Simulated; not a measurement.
C4H10Se, charge -1, doublet, at the geometry of the source list (a state made from the parent by changing its charge; the spin is typed, not shown lowest) (a gas-phase anion, which may not be bound at this level); B3LYP/STO-3G.

The input:
Input for the program:
```yaml
crystal:
  periodic: [false, false, false]
  atoms:
    - {symbol: C, position_ang: [2.66870000, -0.13940000, 0.08260000]}
    - {symbol: C, position_ang: [1.20790000, 0.08130000, -0.25570000]}
    - {symbol: Se, position_ang: [0.03750000, -0.97100000, 0.94600000]}
    - {symbol: C, position_ang: [-1.59560000, 0.12600000, 0.77100000]}
    - {symbol: C, position_ang: [-2.31960000, -0.07170000, -0.54390000]}
    - {symbol: H, position_ang: [2.86020000, 0.11910000, 1.12300000]}
    - {symbol: H, position_ang: [2.94580000, -1.18250000, -0.06950000]}
    - {symbol: H, position_ang: [3.29890000, 0.48460000, -0.55320000]}
    - {symbol: H, position_ang: [0.92590000, 1.12810000, -0.11700000]}
    - {symbol: H, position_ang: [0.99250000, -0.21770000, -1.28420000]}
    - {symbol: H, position_ang: [-1.28090000, 1.16220000, 0.90480000]}
    - {symbol: H, position_ang: [-2.22370000, -0.16480000, 1.61550000]}
    - {symbol: H, position_ang: [-2.64990000, -1.10240000, -0.64860000]}
    - {symbol: H, position_ang: [-1.67410000, 0.17150000, -1.38530000]}
    - {symbol: H, position_ang: [-3.19360000, 0.57660000, -0.58540000]}
basis:
  gaussian:
    orbitals: STO-3G
hamiltonian:
  xc: b3lyp
total_charge: -1
magnetization: {spin_polarized: true, initial_magnetization: 1}
accuracy: high
```

It wrote (shortened):

```
Functional definition: B3LYP
908 factors; integrals over basis functions are off by at most 5.5e-9 eV
mean field evaluation 1: about -68875.0395 eV, gradient 1.2e1 eV
mean field evaluation 2: about -68875.5472 eV, gradient 1.0e1 eV
mean field evaluation 4: about -68876.2677 eV, gradient 4.9e-1 eV
mean field evaluation 8: about -68876.2431 eV, gradient 1.7e-2 eV
mean field evaluation 16: about -68876.2431 eV, gradient 2.6e-5 eV
mean field -68876.24307284 eV, -2531.1552469326 hartree, gradient 1.3e-8 eV, S^2 0.753244; 2 other end points of the search recorded, 0 dependent functions left out
reference -68876.24311267 eV, -2531.1552483963 hartree; 35, 34 occupied and 13, 14 virtual orbitals, 908 factors
Total energy: -68876.24311267 eV, -2531.1552483963 hartree
```
